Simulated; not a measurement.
# Gaps and decay in BP/AlN stacks, part 4 of 5

Aim: gap, minibands and decay constants of BP/AlN superlattices of several periods. The crystals are BP zinc blende(111) and AlN zinc blende(111), on a common net of side 3.217 Å (+0.0 % and +3.4 % against typed lattice constants near PBE's). Layer spacings come from each crystal relaxed along the normal on that net, and the joins take the mean spacing. The stacks are then relaxed. The first steps treat the bulk crystals alone. r2SCAN has lattice constants of its own, so the true strain differs.

r2SCAN DFT, plane waves, PAW files (the session's first sound run).

So far, gap on the k-mesh (eV): step 3 (band edges, strain -0.0001, crystal BP zinc blende(111)) 1.45; step 5 (band edges, strain 0.034, crystal AlN zinc blende(111)) 3.59.

## 9. Relaxing the interfaces, stack BP 6 / AlN 6, atomic layers of each crystal 6×6

This step: r2SCAN DFT, plane waves, PAW files.

System of this step: BP (6) / AlN (6). The cell holds 12 atoms: 3 P, 3 B, 3 N and 3 Al. Cell: a = 3.217 Å, b = 3.217 Å, c = 15.321 Å, α = 90.0°, β = 90.0°, γ = 120.0°. Regions: 0: BP, 6 atoms (3 P and 3 B); 1: AlN, 6 atoms (3 N and 3 Al). The structure's axis is c.

The stack is relaxed at a fixed cell, since the spacings at the joins were only estimated. The total length stays as laid.

input.yaml

```yaml
crystal:
  lattice:
    - [3.217, 0.0, 0.0]
    - [-1.6085, 2.786003724, 0.0]
    - [0.0, 0.0, 15.321258481]
  atoms:
    - { symbol: P, position: [0.0, 0.0, 0.0] }
    - { symbol: B, position: [0.3333333333, 0.6666666667, 0.0426135489] }
    - { symbol: P, position: [0.3333333333, 0.6666666667, 0.1708582786] }
    - { symbol: B, position: [0.6666666667, 0.3333333333, 0.2134718275] }
    - { symbol: P, position: [0.6666666667, 0.3333333333, 0.3417165571] }
    - { symbol: B, position: [0.0, 0.0, 0.3843301061] }
    - { symbol: "N", position: [0.0, 0.0, 0.5103760631] }
    - { symbol: Al, position: [0.3333333333, 0.6666666667, 0.5490039334] }
    - { symbol: "N", position: [0.3333333333, 0.6666666667, 0.6728511179] }
    - { symbol: Al, position: [0.6666666667, 0.3333333333, 0.7114789882] }
    - { symbol: "N", position: [0.6666666667, 0.3333333333, 0.8353261727] }
    - { symbol: Al, position: [0.0, 0.0, 0.8739540429] }
kpoints:
  mp_grid: { grid: [12, 12, 2] }
scf:
  occupations: { method: fixed }
  max_iter: 120
hamiltonian:
  xc: r2scan
output:
  eigenvalues: false
  forces: true
relax:
  f_tol: 0.02
  max_steps: 40
```

Command:

```console
> dft run input.yaml --threads 4 --pin off --max-ram 8192MiB --backend cpu --events-out ev --progress --plain --runs-dir out
```

Numbers of over 12 decimals in the logs are rounded to 6 here.

The log of the run:

```text
[...]
Crystal: 12 atoms, lattice volume = 137.318 Å³
Basis set: ecut = 500 eV, 3469 PW (Γ), exchange–correlation on 96×96×480 points (64 copies of the dense FFT grid, shifted against one another)
Bands: 36, of which v1, the nominal top of the filled ones, is band 24 counted from 1 (23 counted from 0)
Symmetry: 6 space group operations
[...]
k-points: 38 of 288 (time reversal used)
[...]
SCF iter   1: F=—  HF=-5531.985080 eV  |F-HF|=—  |Δ(HF+E_count)|=         —  Δρ=6.09e-3  dr2=1.77e-1  dr2_τ=7.24e-1  ethr=1.77e-3  ⟨swp⟩=5.8  Hψ=5916  notcnv=0  defer=360
[...]
SCF iter   8: F=-5532.255915 eV  HF=-5532.255916 eV  |F-HF|=2.23e-7  |Δ(HF+E_count)|=   1.61e-6  Δρ=5.07e-5  dr2=2.87e-6  dr2_τ=1.99e-7  ethr=2.08e-8  ⟨swp⟩=3.4  Hψ=4780  notcnv=0
[...]
SCF 1 converged in 8 iterations: F = -5532.255915 eV  dr2 = 2.87e-6
[...]
relax step   1: F+E_penalty+E_count = -5532.25591537 eV  Δ(F+E_penalty+E_count) = +0.000e0 eV  max|allowed force component| = 9.226e0 eV/Å  Δτ_max = 0.0000 Å  (8 SCF iters, dr2 threshold 1.00e-5 eV, accepted)
[...]
SCF iter   9: F=-5534.225523 eV  HF=-5534.225522 eV  |F-HF|=9.56e-7  |Δ(HF+E_count)|=   7.85e-6  Δρ=5.32e-5  dr2=1.50e-6  dr2_τ=9.12e-8  ethr=3.41e-8  ⟨swp⟩=3.9  Hψ=3200  notcnv=0
SCF 2 converged in 9 iterations: F = -5534.225523 eV  dr2 = 1.50e-6
[...]
relax step   2: F+E_penalty+E_count = -5534.22552317 eV  Δ(F+E_penalty+E_count) = -1.970e0 eV  max|allowed force component| = 1.966e0 eV/Å  Δτ_max = 0.1892 Å  (9 SCF iters, dr2 threshold 1.00e-4 eV, accepted)
SCF iter   1: F=—  HF=-5534.385426 eV  |F-HF|=—  |Δ(HF+E_count)|=         —  Δρ=4.13e-3  dr2=5.07e-2  dr2_τ=1.97e-2  ethr=6.13e-4  ⟨swp⟩=5.3  Hψ=3021  notcnv=0  defer=76
[...]
SCF iter   6: F=-5534.383388 eV  HF=-5534.383401 eV  |F-HF|=1.30e-5  |Δ(HF+E_count)|=   9.33e-6  Δρ=9.96e-5  dr2=2.31e-5  dr2_τ=7.21e-7  ethr=2.08e-7  ⟨swp⟩=3.0  Hψ=4414  notcnv=0
SCF 3 converged in 6 iterations: F = -5534.383388 eV  dr2 = 2.31e-5
relax step   3: F+E_penalty+E_count = -5534.38338798 eV  Δ(F+E_penalty+E_count) = -1.579e-1 eV  max|allowed force component| = 5.100e-1 eV/Å  Δτ_max = 0.0579 Å  (6 SCF iters, dr2 threshold 1.00e-4 eV, accepted)
[...]
relax step   4: F+E_penalty+E_count = -5534.39162429 eV  Δ(F+E_penalty+E_count) = -8.236e-3 eV  max|allowed force component| = 1.160e-1 eV/Å  Δτ_max = 0.0200 Å  (6 SCF iters, dr2 threshold 1.63e-5 eV, accepted)
[...]
relax step   5: F+E_penalty+E_count = -5534.39148166 eV  Δ(F+E_penalty+E_count) = +1.426e-4 eV  max|allowed force component| = 1.427e-1 eV/Å  Δτ_max = 0.0061 Å  (6 SCF iters, dr2 threshold 8.41e-7 eV, rejected (line search))
[...]
relax step   6: F+E_penalty+E_count = -5534.39162826 eV  Δ(F+E_penalty+E_count) = -3.971e-6 eV  max|allowed force component| = 1.150e-1 eV/Å  Δτ_max = 0.0000 Å  (8 SCF iters, accepted)
[...]
relax step   7: F+E_penalty+E_count = -5534.39146506 eV  Δ(F+E_penalty+E_count) = +1.632e-4 eV  max|allowed force component| = 1.441e-1 eV/Å  Δτ_max = 0.0063 Å  (7 SCF iters, dr2 threshold 8.26e-7 eV, rejected (line search))
[...]
relax step   8: F+E_penalty+E_count = -5534.39240754 eV  Δ(F+E_penalty+E_count) = -7.793e-4 eV  max|allowed force component| = 2.543e-2 eV/Å  Δτ_max = 0.0032 Å  (8 SCF iters, accepted)
SCF iter   1: F=—  HF=-5534.392425 eV  |F-HF|=—  |Δ(HF+E_count)|=         —  Δρ=1.33e-4  dr2=2.63e-5  dr2_τ=1.40e-5  ethr=8.83e-7  ⟨swp⟩=2.2  Hψ=2672  notcnv=0  defer=76
[...]
SCF iter   6: F=-5534.392445 eV  HF=-5534.392445 eV  |F-HF|=1.11e-9  |Δ(HF+E_count)|=   1.04e-8  Δρ=3.62e-6  dr2=1.19e-8  dr2_τ=4.17e-10  ethr=2.08e-10  ⟨swp⟩=4.3  Hψ=3805  notcnv=0
SCF 9 converged in 6 iterations: F = -5534.392445 eV  dr2 = 1.19e-8
relax step   9: F+E_penalty+E_count = -5534.39244541 eV  Δ(F+E_penalty+E_count) = -3.787e-5 eV  max|allowed force component| = 1.732e-3 eV/Å  Δτ_max = 0.0013 Å  (6 SCF iters, accepted)
[...]
SCF iter   2: F=-5534.392445 eV  HF=-5534.392445 eV  |F-HF|=7.94e-9  |Δ(HF+E_count)|=   3.61e-9  Δρ=2.13e-6  dr2=1.19e-8  dr2_τ=1.31e-10  ethr=2.48e-11  ⟨swp⟩=4.0  Hψ=3465  notcnv=0
SCF 10 converged in 2 iterations: F = -5534.392445 eV  dr2 = 1.19e-8
SCF converged after 2 iterations
Free energy (F): -5534.392445 eV
[...]
Internal energy: -5534.392445 eV  (E = F + TS)
E sigma→0 (E₀):  -5534.392445 eV
Fermi energy:    9.015531 eV
[...]
--- Forces (eV/Å), atoms counted from 1 ---
  atom   1  P      0.00000000    -0.00000000    -0.00076617
  atom   2  B      0.00000000     0.00000000     0.00182619
  atom   3  P      0.00000000    -0.00000000     0.00015617
  atom   4  B      0.00000000     0.00000000    -0.00049496
  atom   5  P     -0.00000000    -0.00000000    -0.00067317
  atom   6  B      0.00000000     0.00000000    -0.00028408
  atom   7  N      0.00000000    -0.00000000    -0.00042015
  atom   8  Al     0.00000000     0.00000000    -0.00032650
  atom   9  N     -0.00000000    -0.00000000     0.00054767
  atom  10  Al     0.00000000     0.00000000     0.00002081
  atom  11  N      0.00000000    -0.00000000    -0.00015614
  atom  12  Al     0.00000000     0.00000000     0.00042414
  max |Σ_I F_I| component: 1.46e-4 eV/Å
--- Relaxed structure (9 steps of the walk, 7 accepted, 0 SCFs on fresh bases) ---
  F+E_penalty+E_count = -5534.39244541 eV   max|allowed force component| = 1.732e-3 eV/Å
  atoms:
    - { symbol: P, position: [8.1020952259098e-18, 0, 0.013270] }
    - { symbol: B, position: [0.333333, 0.666667, 0.055486] }
    - { symbol: P, position: [0.333333, 0.666667, 0.182675] }
    - { symbol: B, position: [0.666667, 0.333333, 0.224490] }
    - { symbol: P, position: [0.666667, 0.333333, 0.351474] }
    - { symbol: B, position: [8.409747661661775e-18, 0, 0.398104] }
    - { symbol: N, position: [-5.188411742147848e-18, 0, 0.501878] }
    - { symbol: Al, position: [0.333333, 0.666667, 0.537913] }
    - { symbol: N, position: [0.333333, 0.666667, 0.661039] }
    - { symbol: Al, position: [0.666667, 0.333333, 0.698649] }
    - { symbol: N, position: [0.666667, 0.333333, 0.821801] }
    - { symbol: Al, position: [-9.007463921736806e-18, 0, 0.859201] }
[...]
```

Wall time 49 s (4 threads of Arm Neoverse V2, shared host); peak memory 0.73 GiB; 3.2 min of CPU time.

Relaxation path:

| step | energy less that of the first step (eV) | largest force component (eV/Å) |
| --- | --- | --- |
| 1 | 0.0000 | 9.2259 |
| 2 | -1.9696 | 1.9662 |
| 3 | -2.1275 | 0.5100 |
| 4 | -2.1357 | 0.1160 |
| 5 | -2.1356 | 0.1427 |
| 6 | -2.1357 | 0.1150 |
| 7 | -2.1355 | 0.1441 |
| 8 | -2.1365 | 0.0254 |
| 9 | -2.1365 | 0.0017 |

Relaxation steps 5, 7 were tried and not accepted.

Forces are held to the 6 operations that the run works with; a distortion that breaks them can't arise in this run.

The atoms that moved most (Å):

| atom | dx | dy | dz | length |
| --- | --- | --- | --- | --- |
| Al12 | 0.000 | 0.000 | -0.226 | 0.226 |
| B6 | 0.000 | 0.000 | 0.211 | 0.211 |
| N11 | 0.000 | 0.000 | -0.207 | 0.207 |
| P1 | 0.000 | 0.000 | 0.203 | 0.203 |
| B2 | 0.000 | 0.000 | 0.197 | 0.197 |
| Al10 | 0.000 | 0.000 | -0.197 | 0.197 |
| P3 | 0.000 | 0.000 | 0.181 | 0.181 |
| N9 | 0.000 | 0.000 | -0.181 | 0.181 |

This step gave:

| Quantity | Value |
| --- | --- |
| free energy | -5534.3924 eV |
| Fermi energy | 9.016 eV |

The largest force component on a free atom ends at 0.0017 eV/Å.

## 10. Band edges of the superlattice, atomic layers of each crystal 6×6

Another period, with its own band edges.

input.yaml

```yaml
crystal:
  lattice:
    - [3.217, 0.0, 0.0]
    - [-1.6085, 2.786003724, 0.0]
    - [0.0, 0.0, 15.321258481]
  atoms:
    - { symbol: P, position: [0.0, 0.0, 0.0132701052] }
    - { symbol: B, position: [0.3333333333, 0.6666666667, 0.0554864927] }
    - { symbol: P, position: [0.3333333333, 0.6666666667, 0.182674557] }
    - { symbol: B, position: [0.6666666667, 0.3333333333, 0.2244896414] }
    - { symbol: P, position: [0.6666666667, 0.3333333333, 0.3514743365] }
    - { symbol: B, position: [0.0, 0.0, 0.3981041032] }
    - { symbol: "N", position: [0.0, 0.0, 0.5018781662] }
    - { symbol: Al, position: [0.3333333333, 0.6666666667, 0.5379131534] }
    - { symbol: "N", position: [0.3333333333, 0.6666666667, 0.6610389659] }
    - { symbol: Al, position: [0.6666666667, 0.3333333333, 0.6986490949] }
    - { symbol: "N", position: [0.6666666667, 0.3333333333, 0.8218009503] }
    - { symbol: Al, position: [0.0, 0.0, 0.8592010697] }
kpoints:
  mp_grid: { grid: [12, 12, 2] }
  band_path: { path: [VBM, CBM], npoints: 24 }
scf:
  occupations: { method: fixed }
  max_iter: 120
hamiltonian:
  xc: r2scan
output:
  eigenvalues: true
  write_potential: true
  write_density: true
  volumetric_format: npy
```

The log of the run:

```text
[...]
Crystal: 12 atoms, lattice volume = 137.318 Å³
Basis set: ecut = 500 eV, 3469 PW (Γ), exchange–correlation on 96×96×480 points (64 copies of the dense FFT grid, shifted against one another)
Bands: 36, of which v1, the nominal top of the filled ones, is band 24 counted from 1 (23 counted from 0)
Symmetry: 6 space group operations
[...]
k-points: 38 of 288 (time reversal used)
[...]
SCF iter   1: F=—  HF=-5534.128231 eV  |F-HF|=—  |Δ(HF+E_count)|=         —  Δρ=6.80e-3  dr2=2.27e-1  dr2_τ=7.92e-1  ethr=1.77e-3  ⟨swp⟩=5.8  Hψ=5874  notcnv=0  defer=353
[...]
SCF iter  10: F=-5534.392445 eV  HF=-5534.392445 eV  |F-HF|=1.47e-8  |Δ(HF+E_count)|=   1.28e-8  Δρ=5.52e-6  dr2=1.90e-8  dr2_τ=1.60e-9  ethr=2.08e-10  ⟨swp⟩=15.8  Hψ=7969  notcnv=0
SCF 1 converged in 10 iterations: F = -5534.392445 eV  dr2 = 1.90e-8
[...]
SCF converged after 10 iterations
Free energy (F): -5534.392445 eV
[...]
Internal energy: -5534.392445 eV  (E = F + TS)
E sigma→0 (E₀):  -5534.392445 eV
Fermi energy:    9.015484 eV
[...]
--- Band table (eV; the first three rows and the last of 38) ---
  k-point 0: bands = [... 20 lower, 8.1783, 8.1783, 9.0155, 9.0155, 10.8765, 12.0013, 12.8268, 13.0744, ... 8 higher]
  k-point 1: bands = [... 20 lower, 8.1789, 8.1789, 9.0150, 9.0150, 11.1896, 11.7315, 12.8596, 13.0759, ... 8 higher]
  k-point 2: bands = [... 20 lower, 7.9771, 8.0994, 8.3896, 8.8459, 11.2281, 12.2048, 12.8927, 13.1169, ... 8 higher]
  k-point 37: bands = [... 20 lower, 5.0751, 5.5386, 5.7383, 6.0193, 12.2673, 12.4595, 12.7729, 13.1220, ... 8 higher]
```

Elapsed: 28 s, on 4 threads; peak memory 0.73 GiB.

This step gave:

```
Fermi energy        : 9.015 eV
gap on the k-mesh   : 1.275 eV
gap on path         : 1.275 eV, by band count; negative where bands overlap
edge places on path : 0, 1.128 1/A along the path
```

The electronic bands at the labelled points (eV, zero at the Fermi level (highest filled level under fixed occupations); v1 is the highest filled band, c1 the lowest empty one):

| point | v4 | v3 | v2 | v1 | c1 | c2 | c3 | c4 |
| --- | --- | --- | --- | --- | --- | --- | --- | --- |
| VBM | -0.84 | -0.84 | 0.00 | 0.00 | 1.86 | 2.99 | 3.81 | 4.06 |
| halfway | -2.94 | -2.05 | -1.42 | -1.07 | 2.29 | 2.94 | 3.50 | 3.74 |
| CBM | -3.67 | -2.85 | -2.13 | -1.81 | 1.27 | 1.78 | 2.44 | 3.12 |

The searched edges give 1.27 eV, as on the mesh.

For the gap on the k-mesh, step 7 gave 1.31 eV; this run, with 12 atoms and atomic layers of each crystal 6×6, gives 1.27 eV.

## 11. Minibands and complex bands along the stacking, atomic layers of each crystal 6×6

This step: r2SCAN DFT, plane waves, PAW files; complex bands by layer matching along the plane's normal.

The whole cell is now the period, so open channels are minibands and Im kz is the decay through the stack.

Edit input.yaml of step 10 so:

```diff
@@ -20,3 +20,2 @@
   mp_grid: { grid: [12, 12, 2] }
-  band_path: { path: [VBM, CBM], npoints: 24 }
 scf:
@@ -28,4 +27,6 @@
   eigenvalues: true
-  write_potential: true
-  write_density: true
-  volumetric_format: npy
+  transmission:
+    leads: [[0, 0]]
+    kpoints: [[0.0, 0.0], [0.0, -0.5]]
+    e_range: [-1.5, 2.77]
+    de: 0.06
```

The log of the run:

```text
[...]
Crystal: 12 atoms, lattice volume = 137.318 Å³
Basis set: ecut = 500 eV, 3469 PW (Γ), exchange–correlation on 96×96×480 points (64 copies of the dense FFT grid, shifted against one another)
Bands: 36, of which v1, the nominal top of the filled ones, is band 24 counted from 1 (23 counted from 0)
Symmetry: 6 space group operations
[...]
k-points: 38 of 288 (time reversal used)
[...]
SCF iter   1: F=—  HF=-5534.128231 eV  |F-HF|=—  |Δ(HF+E_count)|=         —  Δρ=6.80e-3  dr2=2.27e-1  dr2_τ=7.92e-1  ethr=1.77e-3  ⟨swp⟩=5.8  Hψ=5874  notcnv=0  defer=353
[...]
SCF iter  10: F=-5534.392445 eV  HF=-5534.392445 eV  |F-HF|=1.47e-8  |Δ(HF+E_count)|=   1.28e-8  Δρ=5.52e-6  dr2=1.90e-8  dr2_τ=1.60e-9  ethr=2.08e-10  ⟨swp⟩=15.8  Hψ=7969  notcnv=0
SCF 1 converged in 10 iterations: F = -5534.392445 eV  dr2 = 1.90e-8
[...]
transmission: 21 of 42 steps passed
transmission: 42 of 42 steps passed
SCF converged after 10 iterations
Free energy (F): -5534.392445 eV
[...]
Internal energy: -5534.392445 eV  (E = F + TS)
E sigma→0 (E₀):  -5534.392445 eV
Fermi energy:    9.015484 eV
[...]
--- Band table (eV; the first three rows and the last of 38) ---
  k-point 0: bands = [... 20 lower, 8.1783, 8.1783, 9.0155, 9.0155, 10.8765, 12.0013, 12.8268, 13.0744, ... 8 higher]
  k-point 1: bands = [... 20 lower, 8.1789, 8.1789, 9.0150, 9.0150, 11.1896, 11.7315, 12.8596, 13.0759, ... 8 higher]
  k-point 2: bands = [... 20 lower, 7.9771, 8.0994, 8.3896, 8.8459, 11.2281, 12.2048, 12.8927, 13.1169, ... 8 higher]
  k-point 37: bands = [... 20 lower, 5.0751, 5.5386, 5.7383, 6.0193, 12.2673, 12.4595, 12.7729, 13.1220, ... 8 higher]
--- Transmission ---
  basis      : 91 plane waves across, 21 finite elements along
  points     : 2, as listed
[...]
channels       : 0.000000e0 a spin
[...]
slowest decay  : 0.1879 /Å at (0.0000, 0.0000)
```

Elapsed: 13 s, on 4 threads; peak memory 0.76 GiB.

This step gave:

- decay constant at the filling level, zone centre: 0.1879 Å⁻¹
- decay constant at the filling level, slowest listed point: 0.1879 Å⁻¹

Lower lead, k parallel (0, 0); values up to 1.176 1/Å, a degenerate pair printed once or twice; energies at which all values exceed this have no row. Table of Im kz of the slowest decaying states by energy, zero at the highest filled level on the SCF mesh:

| energy (eV) | decay 1 (Å⁻¹) | decay 2 (Å⁻¹) | decay 3 (Å⁻¹) | decay 4 (Å⁻¹) |
| --- | --- | --- | --- | --- |
| -1.50 | 0.0989 | 0.490 | - | - |
| -1.32 | 0.0705 | 0.517 | - | - |
| -1.14 | 0.503 | - | - | - |
| -0.96 | 0.448 | - | - | - |
| -0.84 | 0.0546 | 0.205 | - | - |
| -0.66 | 0.109 | 0.461 | - | - |
| -0.48 | 0.137 | 0.489 | - | - |
| -0.30 | 0.156 | 0.487 | - | - |
| -0.12 | 0.170 | 0.445 | - | - |
| 0.00 | 0.0523 | 0.176 | - | - |
| 0.06 | 0.179 | 0.413 | - | - |
| 0.18 | 0.183 | 0.490 | 1.18 | - |
| 0.36 | 0.187 | 0.542 | 1.16 | - |
| 0.54 | 0.189 | 0.572 | 1.15 | - |
| 0.72 | 0.187 | 0.592 | 1.14 | - |
| 0.90 | 0.182 | 0.606 | 1.12 | - |
| 1.08 | 0.174 | 0.616 | 1.11 | - |
| 1.20 | 0.167 | 0.621 | 1.10 | - |
| 1.38 | 0.151 | 0.626 | 1.08 | - |
| 1.56 | 0.126 | 0.628 | 1.06 | - |
| 1.74 | 0.0854 | 0.628 | 1.05 | - |
| 1.92 | 0.626 | 1.03 | - | - |
| 2.10 | 0.622 | 1.01 | 1.16 | - |
| 2.22 | 0.0402 | 0.619 | 1.00 | 1.15 |
| 2.40 | 0.0704 | 0.612 | 0.981 | 1.12 |
| 2.58 | 0.0634 | 0.603 | 0.962 | 1.09 |
| 2.76 | 0.592 | 0.942 | 1.03 | 1.11 |

Lower lead, k parallel (0, -0.5); values up to 1.176 1/Å, a degenerate pair printed once or twice; energies at which all values exceed this have no row. Im kz of the slowest decaying states against energy, zero at the highest filled level on the SCF mesh:

| energy (eV) | decay 1 (Å⁻¹) | decay 2 (Å⁻¹) | decay 3 (Å⁻¹) | decay 4 (Å⁻¹) |
| --- | --- | --- | --- | --- |
| -1.50 | 0.233 | 0.332 | 0.355 | 0.972 |
| -1.32 | 0.255 | 0.332 | 0.397 | 0.949 |
| -1.14 | 0.272 | 0.330 | 0.427 | 0.926 |
| -0.96 | 0.286 | 0.328 | 0.451 | 0.902 |
| -0.84 | 0.294 | 0.326 | 0.464 | 0.886 |
| -0.66 | 0.300 | 0.326 | 0.481 | 0.861 |
| -0.48 | 0.300 | 0.329 | 0.495 | 0.835 |
| -0.30 | 0.294 | 0.335 | 0.507 | 0.808 |
| -0.12 | 0.286 | 0.340 | 0.517 | 0.780 |
| 0.00 | 0.279 | 0.344 | 0.522 | 0.761 |
| 0.06 | 0.275 | 0.345 | 0.525 | 0.751 |
| 0.18 | 0.266 | 0.348 | 0.529 | 0.731 |
| 0.36 | 0.251 | 0.352 | 0.535 | 0.700 |
| 0.54 | 0.233 | 0.354 | 0.539 | 0.666 |
| 0.72 | 0.210 | 0.356 | 0.542 | 0.63 |
| 0.90 | 0.181 | 0.357 | 0.544 | 0.591 |
| 1.08 | 0.139 | 0.357 | 0.545 | 0.547 |
| 1.20 | 0.0919 | 0.356 | 0.514 | 0.546 |
| 1.38 | 0.354 | 0.456 | 0.545 | - |
| 1.56 | 0.116 | 0.348 | 0.376 | 0.544 |
| 1.74 | 0.139 | 0.259 | 0.350 | 0.542 |
| 1.92 | 0.0362 | 0.324 | 0.344 | 0.539 |
| 2.10 | 0.0573 | 0.319 | 0.338 | 0.535 |
| 2.22 | 0.0202 | 0.301 | 0.334 | 0.532 |
| 2.40 | 0.250 | 0.325 | 0.527 | - |
| 2.58 | 0.139 | 0.180 | 0.314 | 0.521 |
| 2.76 | 0.257 | 0.296 | 0.515 | - |

At the listed wavevectors the last open channel is at -0.90 eV and the next at +1.32 eV on the grid, wider than the gap, since narrow bands can fall between grid energies. At +0.66 eV, the grid energy nearest the filling level (the middle of the gap on the SCF mesh), the slowest state at the listed wavevectors decays with κ = 0.188 Å⁻¹, its amplitude falling by e over 5.3 Å.

(Continued in part 5 of 5.)

[Logs are printed without paths, hosts, clocks, repeated set-up lines and the standing remarks that a program may print on its own settings, such as how far it seeks lower states.]

[Hosts, paths, dates, database ids (printed as entryN), source tags and the programs' standing remarks are cut or masked in the printed files.]
